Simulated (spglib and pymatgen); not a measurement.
ScGeRu structure problem

A powder of ScGeRu is hexagonal.

Simulated powder pattern, Co Kα, λ = 1.79026 Å (kinematic, ideal powder, no thermal factors, no anomalous dispersion; the 18 strongest lines at most, above 1 %, up to 2θ = 90°):

```csv
2θ (°),I/Imax (%)
17.08,27
29.80,23
29.94,29
42.75,100
46.26,69
46.36,90
52.90,48
56.09,77
61.98,5.1
62.22,26
70.50,4.6
72.86,8.8
80.65,7.6
80.73,5.5
80.94,26
85.74,13
86.02,24
88.34,42
```

### Question
Assign Miller indices and find the cell.

### Answer
Centring P, a = 6.962 Å, b = 6.962 Å, c = 3.465 Å, α = 90.00°, β = 90.00°, γ = 120.00°. Lines: 17.08° (1 0 -1 0), 29.80° (1 1 -2 0), 29.94° (0001), 42.75° (1 1 -2 1), 46.26° (2 1 -3 0), 46.36° (2 0 -2 1), 52.90° (3 0 -3 0), 56.09° (2 1 -3 1), 61.98° (3 0 -3 1), 62.22° (0002), 70.50° (1 1 -2 2), 72.86° (4 0 -4 0), 80.65° (3 2 -5 0), 80.73° (4 0 -4 1), 80.94° (2 1 -3 2), 85.74° (4 1 -5 0), 86.02° (3 0 -3 2), 88.34° (3 2 -5 1). The structure behind the pattern has space group P-62m (No. 189); the lines alone need not fix it.

Coordinates from mp-9223 of the Materials Project (computed, not measured). (spglib and pymatgen; tolerance 0.01 Å.)
